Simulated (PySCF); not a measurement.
C₄H₅BO₂, SMILES C=CB1OCC1=O.

Coordinates come from a PBE-D3(BJ)/def2-SVP optimisation. This is a generated structure with no PubChem entry under its InChIKey; it may be hypothetical. One conformer was computed; it need not be the lowest.

Calculation: PySCF with PBE/def2-TZVP.

- total energy: -330.44319 hartree
- point group: Cs
- highest occupied level: -5.54 eV
- lowest empty level: -3.35 eV
- orbital gap: 2.19 eV
- dipole moment: 1.39 D
- quadrupole, principal values (traceless, Buckingham form, about the centre of nuclear charge): -11.38, 0.23, 11.15 D·Å
- mean static polarisability: 68.5 bohr³ (10.14 Å³)
- polarisability, principal values: 43.3, 67.7, 94.4 bohr³
